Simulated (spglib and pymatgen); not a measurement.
**SrHfO3: a form to analyse**

```yaml
crystal:
  lattice:
    - [-2.88428, 4.05898, 2.89634]
    - [2.88428, -4.05898, 2.89634]
    - [2.88428, 4.05898, -2.89634]
  atoms:
    - { symbol: Sr, position: [0.24226, 0.49226, 0.75000] }
    - { symbol: Sr, position: [0.75774, 0.50774, 0.25000] }
    - { symbol: Hf, position: [0.00000, 0.00000, 0.00000] }
    - { symbol: Hf, position: [0.50000, 0.00000, 0.50000] }
    - { symbol: O, position: [0.78928, 0.50000, 0.78928] }
    - { symbol: O, position: [0.21072, 0.50000, 0.21072] }
    - { symbol: O, position: [0.21072, 0.00000, 0.71072] }
    - { symbol: O, position: [0.78928, 0.00000, 0.28928] }
    - { symbol: O, position: [0.67715, 0.92715, 0.75000] }
    - { symbol: O, position: [0.32285, 0.07285, 0.25000] }
```

Problem. Give it as an XYZ file.

Solution. 
```xyz
10
Lattice="-2.8843 4.0590 2.8963 2.8843 -4.0590 2.8963 2.8843 4.0590 -2.8963" Properties=species:S:1:pos:R:3 pbc="T T T"
Sr     2.8843     2.0295    -0.0448
Sr     0.0000     2.0295     2.9412
Hf     0.0000     0.0000     0.0000
Hf     0.0000     4.0590     0.0000
O      1.4421     4.3779     1.4482
O      1.4421    -0.3189     1.4482
O      1.4421     3.7401    -1.4482
O     -1.4421     4.3779     1.4482
O      2.8843     2.0295     2.4743
O      0.0000     2.0295     0.4220
```

Structure: Materials Project mp-13109, relaxed with DFT. By spglib and pymatgen, symprec 0.01 Å.
